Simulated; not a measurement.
Related cells compared by their Bader charge of Cu.

Cell A: a slab of TiN (rock salt, Fm-3m) cut along (100), 55 atoms, square cell of 9.01 Å (81.2 Å²), symmetry P4mm within 0.02 Å, 6.3 Å thick under 16 Å of vacuum, in-plane vectors held at the crystal's; planes from bottom to top: Ti9N9 × 3 | Cu, its two faces unlike (dipole correction applied); added, foreign or displaced atoms, above the top plane: Cu bound to 1 N at 1.95 Å; partly filled levels (a metallic host or states in the gap) with PBE; spin state with PBE: run without spin, k-point mesh 3×3×1.
```xyz
55
Lattice="9.0093 0.0000 0.0000 0.0000 9.0093 0.0000 0.0000 0.0000 22.2798" Properties=species:S:1:pos:R:3 pbc="T T T"
Ti     1.4956     1.4956     8.1334
N     -0.0014    -0.0014     7.9398
Ti     0.0057     0.0057    10.1250
N      1.5029     1.5029    10.1302
Ti     1.4892     1.4892    12.1397
N     -0.0048    -0.0048    12.3025
Ti     1.4956     4.5106     8.1334
N     -0.0008     3.0031     7.9368
Ti     0.0079     3.0031    10.1220
N      1.5029     4.5033    10.1302
Ti     1.4892     4.5170    12.1397
N     -0.0110     3.0031    12.2898
Ti     1.5009     7.5078     8.1349
N     -0.0014     6.0076     7.9398
Ti     0.0057     6.0005    10.1250
N      1.5031     7.5078    10.1225
Ti     1.5059     7.5078    12.1114
N     -0.0048     6.0111    12.3025
Ti     4.5106     1.4956     8.1334
N      3.0031    -0.0008     7.9368
Ti     3.0031     0.0079    10.1220
N      4.5033     1.5029    10.1302
Ti     4.5170     1.4892    12.1397
N      3.0031    -0.0110    12.2898
Ti     4.5106     4.5106     8.1334
N      3.0031     3.0031     7.9706
Ti     3.0031     3.0031    10.1130
N      4.5033     4.5033    10.1302
Ti     4.5170     4.5170    12.1397
N      3.0031     3.0031    12.2952
Ti     4.5053     7.5078     8.1349
N      3.0031     6.0070     7.9368
Ti     3.0031     5.9983    10.1220
N      4.5031     7.5078    10.1225
Ti     4.5004     7.5078    12.1114
N      3.0031     6.0172    12.2898
Ti     7.5078     1.5009     8.1349
N      6.0076    -0.0014     7.9398
Ti     6.0005     0.0057    10.1250
N      7.5078     1.5031    10.1225
Ti     7.5078     1.5059    12.1114
N      6.0111    -0.0048    12.3025
Ti     7.5078     4.5053     8.1349
N      6.0070     3.0031     7.9368
Ti     5.9983     3.0031    10.1220
N      7.5078     4.5031    10.1225
Ti     7.5078     4.5004    12.1114
N      6.0172     3.0031    12.2898
Ti     7.5078     7.5078     8.1375
N      6.0076     6.0076     7.9398
Ti     6.0005     6.0005    10.1250
N      7.5078     7.5078    10.1232
Ti     7.5078     7.5078    12.1105
N      6.0111     6.0111    12.3025
Cu     3.0031     3.0031    14.2479
```

Cell B: a slab of TiN (rock salt, Fm-3m) cut along (100), 55 atoms, square cell of 9.01 Å (81.2 Å²), symmetry Pmm2 within 0.02 Å, 6.5 Å thick under 16 Å of vacuum, in-plane vectors held at the crystal's; planes from bottom to top: Ti9N9 × 3 | Cu, its two faces unlike (dipole correction applied); added, foreign or displaced atoms, above the top plane: Cu bound to 2 Ti at 2.71 Å; partly filled levels (a metallic host or states in the gap) with PBE; spin state with PBE: run without spin, k-point mesh 3×3×1.
```yaml
crystal:
  lattice:
    - [9.00931, 0.00000, 0.00000]
    - [0.00000, 9.00931, 0.00000]
    - [0.00000, 0.00000, 22.33657]
  atoms:
    - { symbol: Ti, position: [0.16655, 0.16652, 0.36392] }
    - { symbol: N, position: [0.00000, 0.99983, 0.35525] }
    - { symbol: Ti, position: [0.00000, 0.00036, 0.45309] }
    - { symbol: N, position: [0.16697, 0.16668, 0.45290] }
    - { symbol: Ti, position: [0.16643, 0.16658, 0.54202] }
    - { symbol: N, position: [0.00000, 0.99943, 0.55056] }
    - { symbol: Ti, position: [0.16655, 0.50014, 0.36392] }
    - { symbol: N, position: [0.00000, 0.33333, 0.35504] }
    - { symbol: Ti, position: [0.00000, 0.33333, 0.45278] }
    - { symbol: N, position: [0.16697, 0.49998, 0.45290] }
    - { symbol: Ti, position: [0.16643, 0.50009, 0.54202] }
    - { symbol: N, position: [0.00000, 0.33333, 0.55040] }
    - { symbol: Ti, position: [0.16660, 0.83333, 0.36429] }
    - { symbol: N, position: [0.00000, 0.66684, 0.35525] }
    - { symbol: Ti, position: [0.00000, 0.66631, 0.45309] }
    - { symbol: N, position: [0.16697, 0.83333, 0.45312] }
    - { symbol: Ti, position: [0.16677, 0.83333, 0.54206] }
    - { symbol: N, position: [0.00000, 0.66724, 0.55056] }
    - { symbol: Ti, position: [0.50000, 0.16674, 0.36365] }
    - { symbol: N, position: [0.33353, 0.00028, 0.35550] }
    - { symbol: Ti, position: [0.33478, 0.00072, 0.45339] }
    - { symbol: N, position: [0.50000, 0.16675, 0.45360] }
    - { symbol: Ti, position: [0.50000, 0.16899, 0.54617] }
    - { symbol: N, position: [0.33274, 0.00002, 0.55079] }
    - { symbol: Ti, position: [0.50000, 0.49992, 0.36365] }
    - { symbol: N, position: [0.33359, 0.33333, 0.35519] }
    - { symbol: Ti, position: [0.33394, 0.33333, 0.45297] }
    - { symbol: N, position: [0.50000, 0.49992, 0.45360] }
    - { symbol: Ti, position: [0.50000, 0.49768, 0.54617] }
    - { symbol: N, position: [0.32923, 0.33333, 0.54755] }
    - { symbol: Ti, position: [0.50000, 0.83333, 0.36447] }
    - { symbol: N, position: [0.33353, 0.66639, 0.35550] }
    - { symbol: Ti, position: [0.33478, 0.66595, 0.45339] }
    - { symbol: N, position: [0.50000, 0.83333, 0.45369] }
    - { symbol: Ti, position: [0.50000, 0.83333, 0.54281] }
    - { symbol: N, position: [0.33274, 0.66665, 0.55079] }
    - { symbol: Ti, position: [0.83345, 0.16652, 0.36392] }
    - { symbol: N, position: [0.66647, 0.00028, 0.35550] }
    - { symbol: Ti, position: [0.66522, 0.00072, 0.45339] }
    - { symbol: N, position: [0.83303, 0.16668, 0.45290] }
    - { symbol: Ti, position: [0.83357, 0.16658, 0.54202] }
    - { symbol: N, position: [0.66726, 0.00002, 0.55079] }
    - { symbol: Ti, position: [0.83345, 0.50014, 0.36392] }
    - { symbol: N, position: [0.66641, 0.33333, 0.35519] }
    - { symbol: Ti, position: [0.66606, 0.33333, 0.45297] }
    - { symbol: N, position: [0.83303, 0.49998, 0.45290] }
    - { symbol: Ti, position: [0.83357, 0.50009, 0.54202] }
    - { symbol: N, position: [0.67077, 0.33333, 0.54755] }
    - { symbol: Ti, position: [0.83340, 0.83333, 0.36429] }
    - { symbol: N, position: [0.66647, 0.66639, 0.35550] }
    - { symbol: Ti, position: [0.66522, 0.66595, 0.45339] }
    - { symbol: N, position: [0.83303, 0.83333, 0.45312] }
    - { symbol: Ti, position: [0.83323, 0.83333, 0.54206] }
    - { symbol: N, position: [0.66726, 0.66665, 0.55079] }
    - { symbol: Cu, position: [0.50000, 0.33333, 0.64774] }
```

All numbers come from an electronic-structure code, plane waves with PAW, the program's default PAW set, cutoff 420 eV. The structures are at rest with PBE, within the held lattices. Neutral cells; Fermi-Dirac smearing of at most 0.05 eV in the solids, energies taken to zero width. Larger cells are relaxed from a start prepared with the learned potential CHGNet, on a coarser mesh till forces fall under 0.03 eV/Å, which some starts already meet. No structure search was made; lower ones may exist. The d electrons get no Hubbard U. Values are for these cell sizes. A dispersion term ran beside these levels; it doesn't touch the electrons. Electrons of density maxima off the nuclei are shared among the atoms. Mean over the atoms, with the range where they differ; positive means electrons lost.

Problem. Give the Bader charge of Cu (e) at the level PBE, cell by cell.

Solution. 
| system | PBE |
|---|---|
| A | -0.15 |
| B | -0.33 |

With PBE the value of A exceeds that of B by 0.18 e.
